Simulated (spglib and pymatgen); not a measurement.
```
CELL_PARAMETERS angstrom
      6.25889    -1.86984     0.00000
      6.25889     1.86984     0.00000
     -3.29758     0.00000     5.58073
ATOMIC_POSITIONS crystal
  Fe 0.00000 0.00000 0.00000
  Rh 0.73726 0.73726 0.71987
  Rh 0.26274 0.26274 0.28013
  Se 0.63346 0.63346 0.97528
  Se 0.36654 0.36654 0.02472
  Se 0.88119 0.88119 0.55421
  Se 0.11881 0.11881 0.44579
```

Task: Compute the reciprocal basis b1, b2, b3 (a_i·b_j = 2π δ_ij).

Result: rows in 1/Å:
```
 0.5019  -1.6801   0.2966
 0.5019   1.6801   0.2966
 0.0000   0.0000   1.1259
```

Zone volume 1.899 Å⁻³.

Task: How many irreducible k-points remain of a Γ-centred 12×12×8 mesh, with time reversal?

Result: 320 of 1152.

Structure: Materials Project mp-1078162, relaxed with DFT. Worked out with spglib and pymatgen to 0.01 Å.
